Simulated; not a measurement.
# Bands, cutoff and cost in G0W0 for Na2SrCaI6 (perovskite-derived) (P4/mmm)

Aim: see how the G0W0 gap of Na2SrCaI6 (perovskite-derived) (P4/mmm) on PBE moves with empty bands and screening cutoff, and what each rung costs.

Program: an electronic-structure code. Level of theory: G0W0 on PBE, plane waves, PAW. Results are calculated unless marked as measured.

## 1. Starting point

It takes space group P4/mmm (No. 123, tetragonal). Conventional cell: a = 6.264 Å, b = 6.264 Å, c = 12.479 Å, α = 90.00°, β = 90.00°, γ = 90.00°. Nearest to Na lie 8 I at 4.34 to 4.43 Å. Ca has 6 I at 3.04 to 3.13 Å nearest. Nearest to Sr lie 6 I at 3.13 to 3.20 Å. I has 1 Ca at 3.04 Å and 1 Sr at 3.20 Å nearest. I has 2 Ca at 3.13 Å nearest. Nearest to I lie 2 Sr at 3.13 Å. It derives from NaCaI3. Farther neighbours and most contacts between anions are not listed.

The structure was relaxed with PBE-D3(BJ). The runs that relaxed it are not among those shown. Spin-orbit coupling is left out unless a step names it. The default PAW set here is soft_2. Its files were made with PBE.

## 2. 240 empty bands, screening to 36 eV

G0W0 replaces the xc potential by the self-energy, built once from these orbitals. Only a window of levels is corrected, while the sums run over the empty bands that the input names.

Input file input.yaml:

```yaml
crystal:
  lattice:
    - [6.2641304615, 0.0, 0.0]
    - [0.0, 6.2641304615, 0.0]
    - [0.0, 0.0, 12.4788331575]
  atoms:
    - { symbol: Na, position: [0.0, 0.0, 0.7596995082] }
    - { symbol: Na, position: [0.0, 0.0, 0.2403004918] }
    - { symbol: Ca, position: [0.5, 0.5, 0.0] }
    - { symbol: Sr, position: [0.5, 0.5, 0.5] }
    - { symbol: I, position: [0.5, 0.5, 0.756787831] }
    - { symbol: I, position: [0.5, 0.5, 0.243212169] }
    - { symbol: I, position: [0.5, 0.0, 0.0] }
    - { symbol: I, position: [0.5, 0.0, 0.5] }
    - { symbol: I, position: [0.0, 0.5, 0.0] }
    - { symbol: I, position: [0.0, 0.5, 0.5] }
kpoints:
  mp_grid: { grid: [2, 2, 2] }
hamiltonian:
  xc: pbe
scf:
  occupations: { method: fixed }
gw:
  n_empty_bands: 240
  ecut_chi: 36
  qp_bands: [v3, c3]
  qp_kpoints: band_edges
  screening: { model: contour_deformation }
```

Run with:

```console
$ dft run input.yaml --threads 4 --pin off --max-ram 17510MiB --backend cpu --events-out ev --progress --plain --runs-dir out
```

Numbers of over 12 decimals in the logs are rounded to 6 here.

Output:

```text
Engine: dft, aarch64-unknown-linux-gnu
Pseudopotentials: kind: paw
Pseudopotential: Na, paw, valence charge 9, recommended cutoff 420 eV (normal), Na.paw
Pseudopotential: Ca, paw, valence charge 10, recommended cutoff 420 eV (normal), Ca.paw
Pseudopotential: Sr, paw, valence charge 10, recommended cutoff 420 eV (normal), Sr.paw
Pseudopotential: I, paw, valence charge 17, recommended cutoff 420 eV (normal), I.paw
Functional definition: PBE
  parameter kappa = 0.804
  parameter beta = 0.066725
  exchange = pbe_x(kappa = kappa, mu = beta*pi^2/3)
  correlation = pbe_c(beta = beta)
Crystal: 10 atoms, lattice volume = 489.661 Å³
Basis set: ecut = 420 eV, 9589 PW (Γ)
Bands: 84, of which v1, the nominal top of the filled ones, is band 70 counted from 1 (69 counted from 0)
Symmetry: 16 space group operations
Space group: P4/mmm (ITA 123), of the structure as read, at distance tolerance 7.9e-5 Å
k-points: 6 of 8
Non-local potential: Na, projectors of the file, l = 0: 3, l = 1: 2, l = 2: 1
Non-local potential: Ca, projectors of the file, l = 0: 3, l = 1: 2, l = 2: 2
Non-local potential: Sr, projectors of the file, l = 0: 3, l = 1: 2, l = 2: 2
Non-local potential: I, projectors of the file, l = 0: 2, l = 1: 2, l = 2: 2, l = 3: 2
PAW form: soft (Blöchl's): semilocal exchange-correlation on the pseudo side does not see the compensation charge
PAW one-centre angular grid: Na, 110 points (default); XC on 64 Gauss nodes
PAW one-centre angular grid: Ca, 110 points (default); XC on 64 Gauss nodes
PAW one-centre angular grid: Sr, 110 points (default); XC on 64 Gauss nodes
PAW one-centre angular grid: I, 590 points (default); XC on 64 Gauss nodes
Initial density: superposition of atomic densities (neutral atoms: chi_scale 0, normalization atom), corrected by the library's trained network
Initial wavefunctions: pseudopotential atomic-orbital guess
Functional: x = pbe(κ = 0.804, μ = 0.219515), c = pbe(β = 0.066725)
SCF iter   1: F=—  HF=-53424.316574 eV  |F-HF|=—  |Δ(HF+E_count)|=         —  Δρ=6.33e-4  dr2=7.89e-3  ethr=1.77e-3  ⟨swp⟩=5.7  Hψ=1911  notcnv=0  defer=69
preconditioner: auto → Resta (q_TF=auto, 2.214 Å⁻¹)  ε∞=2.8  [insulator: Δε(μ)=2.332 eV  Ē_g=8.559 eV  n_scr=76 (ndim 8)  ℏωp=11.6 eV  f_vac=0.275  ε∞_Penn≈2.8]
SCF iter   2: F=—  HF=-53424.318919 eV  |F-HF|=—  |Δ(HF+E_count)|=   2.35e-3  Δρ=3.23e-4  dr2=1.68e-3  ethr=5.63e-6  ⟨swp⟩=3.5  Hψ=1007  notcnv=0  defer=72
SCF iter   3: F=—  HF=-53424.319832 eV  |F-HF|=—  |Δ(HF+E_count)|=   9.13e-4  Δρ=1.33e-4  dr2=2.57e-4  ethr=1.20e-6  ⟨swp⟩=2.5  Hψ=639  notcnv=0  defer=72
SCF iter   4: F=—  HF=-53424.319991 eV  |F-HF|=—  |Δ(HF+E_count)|=   1.60e-4  Δρ=5.03e-5  dr2=4.10e-5  ethr=1.84e-7  ⟨swp⟩=2.0  Hψ=778  notcnv=0  defer=72
SCF iter   5: F=—  HF=-53424.320015 eV  |F-HF|=—  |Δ(HF+E_count)|=   2.39e-5  Δρ=1.59e-5  dr2=2.67e-6  ethr=2.93e-8  ⟨swp⟩=2.0  Hψ=656  notcnv=0  defer=72
SCF iter   6: F=—  HF=-53424.320017 eV  |F-HF|=—  |Δ(HF+E_count)|=   1.32e-6  Δρ=5.62e-6  dr2=3.85e-7  ethr=1.91e-9  ⟨swp⟩=2.0  Hψ=746  notcnv=0  defer=72
SCF iter   7: F=-53424.320017 eV  HF=-53424.320017 eV  |F-HF|=3.47e-9  |Δ(HF+E_count)|=   1.39e-7  Δρ=2.18e-6  dr2=3.40e-8  ethr=7.14e-11  ⟨swp⟩=20.5  Hψ=3178  notcnv=0
SCF 1 converged in 7 iterations: F = -53424.320017 eV  dr2 = 3.40e-8
  greatest PAW one-centre occupation: 0.999 electrons in one spin orbital (limit 2), on the Na atom at site 1 (counted from 0), in its partial waves of l = 0
NSCF: frozen V_eff on 6 k-points
G₀W₀ screening: q 1/6
[... further progress lines ...]
SCF converged after 7 iterations
Free energy (F): -53424.320017 eV
Harris-Foulkes:  -53424.320017 eV  (|F-HF|=3.47e-9)
Internal energy: -53424.320017 eV  (E = F + TS)
E sigma→0 (E₀):  -53424.320017 eV
Fermi energy:    2.227134 eV
--- Per-component energies (eV) ---
  E_band       = -3337.115190
  E_kinetic    = 1895.805497
  E_local      = -19091.039054  (includes V_loc(G=0)·N_el)
  E_nonlocal   = -45.912796
  E_hartree    = 8900.858175
  E_xc         = -1156.066506
  E_vxc        = -1203.832168  (∫ρ·V_xc dr)
  E_paw        = -32982.145240  (= ΣΔE_a)
  E_vpaw       = -2693.856094  (= ΣTr[D̂ρ^β])
  E_aug_tail   = -0.000136  (compensation charges beyond the density's cutoff)
  E_ewald      = -10945.819957
  E_smearing   = -0.000000  (= −TS)
  E_closure    = 0.000000  (closes the sum)
  Σ components = -53424.320017   (vs F -53424.320017, Δ=0.00e0)
--- Band table (eV; the first three rows and the last of 6) ---
  k-point 0: bands = [... 66 lower, 1.7998, 1.8735, 1.9033, 1.9033, 4.5963, 5.7638, 6.0501, 6.1301, ... 10 higher]
  k-point 1: bands = [... 66 lower, 1.7885, 1.7885, 1.8640, 1.8640, 5.0091, 5.1227, 6.0549, 6.3477, ... 10 higher]
  k-point 2: bands = [... 66 lower, 1.4958, 1.7934, 1.8047, 2.1908, 5.7434, 5.7661, 6.2051, 6.6605, ... 10 higher]
  k-point 5: bands = [... 66 lower, 1.9592, 1.9592, 2.1591, 2.2269, 5.2746, 5.3499, 7.0093, 7.0093, ... 10 higher]
--- G₀W₀: contour deformation, 6 samples at zero and on the imaginary axis and 1 off it, 8 q-points, 240 empty bands' worth ---
  eigenvalues of the whole cell's RPA ε∞ on this k-mesh (on a slab, of 1 + 4πα/V) = 3.0027, 3.1939, 3.1939; static W/v taken at q = 0 is 0.311268
  bands read: the sum over 310 bands ends inside a degenerate multiplet in 3 slots, whose members it reads at an even weight; the widest, k=1: bands 310 to 311 (counted from 1) at 1/2 each
  gw.qp_kpoints: band_edges: 6 of 6 stored k-points solved, in 1 pass; an edge of the gap read off the rows below is read off those points alone
  `?` marks the rows in doubt; gw_qp.tsv's column doubts and the gw_qp event give each row's grounds
    ik  band        ε_KS         Σx   Σc(E_QP)       V_xc       Z   E_QP_lin       E_QP  E_QP is
     0    68      1.8735   -17.2351     2.1695   -14.3119  0.7869     1.1090     1.1199  root
     0    69      1.9033   -17.4701     2.2662   -14.4107  0.7856     1.0976     1.1101  root
     0    70      1.9033   -17.4701     2.2662   -14.4107  0.7856     1.0976     1.1101  root
     0    71      4.5963    -2.6665    -2.5483    -5.8058  0.8357     5.1929     5.1874  root
     0    72      5.7638    -3.6656    -2.6529    -7.1675  0.8188     6.6292     6.6127  root
     0    73      6.0501    -5.9808    -3.9897   -11.5825  0.7863     7.7224     7.6620  root
     1    68      1.7885   -17.1737     2.2689   -14.0955  0.7815     0.9655     0.9792  root
     1    69      1.8640   -17.4404     2.2935   -14.3243  0.7846     1.0275     1.0414  root
     1    70      1.8640   -17.4404     2.2935   -14.3243  0.7846     1.0275     1.0414  root
     1    71      5.0091    -3.1488    -2.5715    -6.3954  0.8299     5.6922     5.6842  root
     1    72      5.1227    -3.2044    -2.5484    -6.4209  0.8296     5.7987     5.7908  root
     1    73      6.0549    -6.0122    -4.0136   -11.6536  0.7856     7.7449     7.6827  root
     2    68      1.7934   -17.1654     2.2401   -14.1287  0.7831     0.9839     0.9968  root
     2    69      1.8047   -17.2714     2.2791   -14.1974  0.7826     0.9969     1.0098  root
     2    70      2.1908   -17.3687     2.2173   -14.4090  0.7838     1.4376     1.4484  root
     2    71      5.7434    -3.6570    -2.6340    -7.1403  0.8207     6.6083     6.5927  root
     2    72      5.7661    -2.9354    -2.7190    -6.5078  0.8213     6.6357     6.6194  root
     2    73      6.2051    -5.9886    -3.8071   -11.2807  0.7924     7.7368     7.6901  root
     3    68      1.5925   -16.7850     2.2921   -13.6526  0.7784     0.7368     0.7522  root
     3    69      1.8927   -16.9623     2.2549   -13.8916  0.7808     1.0628     1.0769  root
     3    70      1.9721   -17.0353     2.2563   -13.9855  0.7804     1.1654     1.1786  root
     3    71      5.7483    -3.2841    -2.7035    -6.8517  0.8207     6.6288     6.6123  root
     3    72      5.7591    -3.3405    -2.6717    -6.8629  0.8208     6.6258     6.6098  root
     3    73      6.5288    -6.8637    -4.2521   -12.9247  0.7764     8.4255     8.3377  root
[...]
4    71      4.9901    -2.1595    -2.5759    -5.3976  0.8328     5.6599     5.6522  root
     4    72      5.7785    -2.9315    -2.7348    -6.5167  0.8200     6.6455     6.6288  root
     4    73      7.0965    -7.3858    -4.6803   -14.0693  0.7634     9.2264     9.0997  root ?
     5    68      1.9592   -17.0127     2.2574   -13.9609  0.7802     1.1515     1.1648  root
     5    69      2.1591   -17.4151     2.2519   -14.4018  0.7815     1.3859     1.3977  root
     5    70      2.2269   -17.4336     2.2360   -14.4126  0.7847     1.4297     1.4420  root
     5    71      5.2746    -2.4420    -2.6266    -5.7917  0.8287     6.0076     5.9977  root
     5    72      5.3499    -2.4542    -2.6259    -5.8001  0.8282     6.0799     6.0699  root
     5    73      7.0093    -6.5473    -4.4166   -12.7833  0.7718     8.9237     8.8286  root
```

The job ended after 85 s (4 threads of Arm Neoverse V2, shared host; peak memory 2.3 GiB).

This step gave:

| Item | Value |
| --- | --- |
| bands summed | 310 |
| RPA ε∞ on this mesh (eigenvalues) | 3.003, 3.194, 3.194 |
| plane waves in the screening matrix | 241 |
| q-points in the mesh | 8 |
| G0W0 gap on the mesh | 3.729 eV |
| k of the valence top | -0.5, -0.5, 0 |
| k of the conduction bottom | 0, 0, 0 |
| starting gap on the mesh | 2.369 eV |
| Z at the valence top | 0.7838 |
| Z at the conduction bottom | 0.8357 |
| least direct G0W0 gap on the computed points | 4.067 eV |

The gap on the mesh goes from 2.37 eV to 3.73 eV, a correction of +1.36 eV, though a band edge has moved to another state.

## 3. 949 empty bands, screening to 90 eV

Bands and screening cutoff are moved together, since each hides the error of the other.

Edit input.yaml of step 2 so:

```diff
@@ -23,4 +23,4 @@
 gw:
-  n_empty_bands: 240
-  ecut_chi: 36
+  n_empty_bands: 949
+  ecut_chi: 90.0
   qp_bands: [v3, c3]
```

Output:

```text
[...]
Crystal: 10 atoms, lattice volume = 489.661 Å³
Basis set: ecut = 420 eV, 9589 PW (Γ)
Bands: 84, of which v1, the nominal top of the filled ones, is band 70 counted from 1 (69 counted from 0)
[... 1 set-up line left out ...]
[...]
k-points: 6 of 8
[...]
SCF iter   1: F=—  HF=-53424.316574 eV  |F-HF|=—  |Δ(HF+E_count)|=         —  Δρ=6.33e-4  dr2=7.89e-3  ethr=1.77e-3  ⟨swp⟩=5.7  Hψ=1911  notcnv=0  defer=69
[...]
SCF iter   7: F=-53424.320017 eV  HF=-53424.320017 eV  |F-HF|=3.47e-9  |Δ(HF+E_count)|=   1.39e-7  Δρ=2.18e-6  dr2=3.40e-8  ethr=7.14e-11  ⟨swp⟩=20.5  Hψ=3178  notcnv=0
SCF 1 converged in 7 iterations: F = -53424.320017 eV  dr2 = 3.40e-8
[...]
NSCF: frozen V_eff on 6 k-points
G₀W₀ screening: q 1/6
[... further progress lines ...]
SCF converged after 7 iterations
Free energy (F): -53424.320017 eV
[...]
Internal energy: -53424.320017 eV  (E = F + TS)
E sigma→0 (E₀):  -53424.320017 eV
Fermi energy:    2.227134 eV
[...]
--- Band table (eV; the first three rows and the last of 6) ---
  k-point 0: bands = [... 66 lower, 1.7998, 1.8735, 1.9033, 1.9033, 4.5963, 5.7638, 6.0501, 6.1301, ... 10 higher]
  k-point 1: bands = [... 66 lower, 1.7885, 1.7885, 1.8640, 1.8640, 5.0091, 5.1227, 6.0549, 6.3477, ... 10 higher]
  k-point 2: bands = [... 66 lower, 1.4958, 1.7934, 1.8047, 2.1908, 5.7434, 5.7661, 6.2051, 6.6605, ... 10 higher]
  k-point 5: bands = [... 66 lower, 1.9592, 1.9592, 2.1591, 2.2269, 5.2746, 5.3499, 7.0093, 7.0093, ... 10 higher]
[...]
0    68      1.8735   -17.2351     1.6919   -14.3119  0.7785     0.6104     0.6423  root
     0    69      1.9033   -17.4701     1.7864   -14.4107  0.7772     0.5947     0.6303  root
     0    70      1.9033   -17.4701     1.7864   -14.4107  0.7772     0.5947     0.6303  root
     0    71      4.5963    -2.6665    -2.6564    -5.8058  0.8358     5.0828     5.0792  root
     0    72      5.7638    -3.6656    -2.8374    -7.1675  0.8175     6.4379     6.4283  root
     0    73      6.0501    -5.9808    -4.2695   -11.5825  0.7837     7.4206     7.3822  root
     1    68      1.7885   -17.1737     1.8108   -14.0955  0.7733     0.4841     0.5210  root
     1    69      1.8640   -17.4404     1.8199   -14.3243  0.7763     0.5297     0.5678  root
[...]
5    70      2.2269   -17.4336     1.7509   -14.4126  0.7760     0.9213     0.9569  root
     5    71      5.2746    -2.4420    -2.7471    -5.7917  0.8284     5.8839     5.8773  root
     5    72      5.3499    -2.4542    -2.7478    -5.8001  0.8279     5.9547     5.9481  root
     5    73      7.0093    -6.5473    -4.7267   -12.7833  0.7687     8.5790     8.5185  root
```

Elapsed: 13 min, on 4 threads; peak memory 9.1 GiB.

Numbers from this step:

```
bands summed                                 : 1019
RPA ε∞ on this mesh (eigenvalues)            : 2.970, 3.155, 3.155
plane waves in the screening matrix          : 943
q-points in the mesh                         : 8
G0W0 gap on the mesh                         : 4.108 eV
k of the valence top                         : -0.5, -0.5, 0
k of the conduction bottom                   : 0, 0, 0
starting gap on the mesh                     : 2.369 eV
Z at the valence top                         : 0.7751
Z at the conduction bottom                   : 0.8358
least direct G0W0 gap on the computed points : 4.437 eV
```

Against the run with 2×2×2 mesh, 240 empty bands, screening to 36 eV, the gap moves by +0.38 eV.

## 4. The runs together

Times are wall times on 4 threads of Arm Neoverse V2, shared host, good to a factor of about two.

```csv
mesh,files,frequency,bands summed,cutoff (eV),start (eV),G0W0 (eV),time,host memory (GiB)
2×2×2,default PAW,contour deformation,310,36,2.369,3.729,85 s,2.3
2×2×2,default PAW,contour deformation,1019,90,2.369,4.108,13 min,9.1
```

How the two edges are built up, in eV (the quasiparticle level is the starting level plus Σx plus Σc less Vxc):

```csv
run,edge,start,Σx,Σc,Vxc,Z,QP
310 bands,valence top,2.20,-17.40,2.22,-14.44,0.78,1.46
310 bands,conduction bottom,4.60,-2.67,-2.55,-5.81,0.84,5.19
1019 bands,valence top,2.20,-17.40,1.73,-14.44,0.78,0.97
1019 bands,conduction bottom,4.60,-2.67,-2.66,-5.81,0.84,5.08
```

 Where G0W0 reorders the edges (310 bands and 1019 bands), the two states listed lie further apart at the start than the starting gap.

## 5. Outcome

| Quantity | Value |
| --- | --- |
| 310 bands, 36 eV | 3.729 eV |
| 1019 bands, 90 eV | 4.108 eV |
| estimated limit in bands and cutoff | 4.27 eV |
| mesh and start | 2×2×2, PBE |

A line in one over the bands through the two rungs gives 4.27 eV, +0.17 eV from the top rung; with two points alone it is an unchecked estimate. The rungs stand 0.55 eV (310 bands) and 0.17 eV (1019 bands) from it. From 310 to 1019 bands the gap moves by +0.38 eV while the time grows 9.2-fold. Σc changes by −0.49 eV at the valence top and −0.11 eV at the conduction bottom, so the valence edge carries most of the change. The 2×2×2 mesh is coarse for this cell (its supercell is 13 Å along the shortest edge). The RPA ε∞ on it, from the PBE start, is 2.97 and 3.15; such meshes misread the long-range screening, most where the gap is narrow. The many-body steps are scalar-relativistic: spin-orbit coupling is not in them.

[Paths, hosts, dates, memory and timing lines, banners, echoed tables and standing remarks are left out of the program output.]

[Logs are printed without paths, hosts, clocks, repeated set-up lines and the standing remarks that a program may print on its own settings, such as how far it seeks lower states.]

[Runs of the session that timed out or met a known fault of the program may be left out.]

[Cells called generated may have been cut or substituted from an entry of the Crystallography Open Database or the Materials Project.]

[Hosts, paths, dates, database ids (printed as entryN), source tags and the programs' standing remarks are cut or masked in the printed files.]
